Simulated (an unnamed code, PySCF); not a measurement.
This PySCF input computes a r2SCAN/def2-TZVPD energy:

```python
from pyscf import gto, scf, dft

mol = gto.M(
    atom='''
    F     2.00227557    0.56297904    0.20717818
    C     0.70143889    0.27761362    0.08660147
    C    -0.31966721    1.10845333    0.17595132
    C    -1.57362914    0.31491680   -0.03071543
    O    -1.14134180   -1.04171331   -0.24382719
    C     0.27699489   -1.12998021   -0.18202879
    H    -0.28214297    2.16986009    0.36313685
    H    -2.14569109    0.64937507   -0.90382023
    H    -2.24052591    0.34543763    0.83862131
    H     0.68141310   -1.50960756   -1.12846102
    H     0.58637662   -1.81419128    0.61768561
    ''',
    basis='def2-tzvpd',
    charge=0,
    spin=0,
    verbose=4,
)

mf = dft.RKS(mol, xc='r2scan').density_fit(auxbasis='def2-universal-jkfit')
mf.grids.level = 4
mf.conv_tol = 1e-9
mf.max_cycle = 100
mf.max_memory = 1500
mf.kernel()
if not mf.converged:
    mf = mf.newton()
    mf.kernel(mf.make_rdm1())
mf.analyze()
```

Write an input for the same energy in the unnamed code and say what it gives.


Input for the unnamed code:
```yaml
crystal:
  periodic: [false, false, false]
  atoms:
    - {symbol: F, position_ang: [2.00227557, 0.56297904, 0.20717818]}
    - {symbol: C, position_ang: [0.70143889, 0.27761362, 0.08660147]}
    - {symbol: C, position_ang: [-0.31966721, 1.10845333, 0.17595132]}
    - {symbol: C, position_ang: [-1.57362914, 0.31491680, -0.03071543]}
    - {symbol: O, position_ang: [-1.14134180, -1.04171331, -0.24382719]}
    - {symbol: C, position_ang: [0.27699489, -1.12998021, -0.18202879]}
    - {symbol: H, position_ang: [-0.28214297, 2.16986009, 0.36313685]}
    - {symbol: H, position_ang: [-2.14569109, 0.64937507, -0.90382023]}
    - {symbol: H, position_ang: [-2.24052591, 0.34543763, 0.83862131]}
    - {symbol: H, position_ang: [0.68141310, -1.50960756, -1.12846102]}
    - {symbol: H, position_ang: [0.58637662, -1.81419128, 0.61768561]}
basis:
  gaussian:
    orbitals: def2-TZVPD
hamiltonian:
  xc: {name: r2SCAN}
output: {forces: true}
```
It gives -330.41658 Eh, and PySCF -330.41669 Eh, a difference of 0.11 mEh, from the treatment of integrals and grids.
